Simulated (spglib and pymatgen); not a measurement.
```
CELL_PARAMETERS angstrom
      9.54342     0.00000     0.00000
     -4.77171     8.26484     0.00000
      0.00000     0.00000     6.56341
ATOMIC_POSITIONS crystal
  Ce 0.28553 0.00000 0.25000
  Ce 0.71447 0.00000 0.75000
  Ce 0.28553 0.28553 0.75000
  Ce 0.71447 0.71447 0.25000
  Ce 0.00000 0.28553 0.25000
  Ce 0.00000 0.71447 0.75000
  Ce 0.33333 0.66667 0.00000
  Ce 0.66667 0.33333 0.00000
  Ce 0.66667 0.33333 0.50000
  Ce 0.33333 0.66667 0.50000
  Ag 0.00000 0.00000 0.00000
  Ag 0.00000 0.00000 0.50000
  Sn 0.62915 0.00000 0.25000
  Sn 0.37085 0.00000 0.75000
  Sn 0.62915 0.62915 0.75000
  Sn 0.37085 0.37085 0.25000
  Sn 0.00000 0.62915 0.25000
  Sn 0.00000 0.37085 0.75000
```

### Question
Give the reciprocal lattice vectors (with 2π) and the volume of the Brillouin zone.

### Answer
rows in 1/Å:
```
0.6584  0.3801  0.0000
0.0000  0.7602  0.0000
0.0000  0.0000  0.9573
```

Zone volume 0.4791 Å⁻³.

### Question
Reduce the Γ-centred 4×4×6 Monkhorst–Pack mesh by symmetry and time reversal: how many points are left?

### Answer
16 of 96.

### Question
Give a standard band path and its points in this reciprocal basis.

### Answer
This is not unique; one that fits is the path of Hinuma et al. (seekpath, lattice type hP2): Γ–M, M–K, K–Γ, Γ–A, A–L, L–H, H–A, L–M, H–K.

```tsv
point	k1	k2	k3
Γ	0.0000	0.0000	0.0000
M	0.5000	0.0000	0.0000
K	0.3333	0.3333	0.0000
A	0.0000	0.0000	0.5000
L	0.5000	0.0000	0.5000
H	0.3333	0.3333	0.5000
```

Structure: Materials Project mp-1213880, relaxed with DFT. By spglib and pymatgen, symprec 0.01 Å.
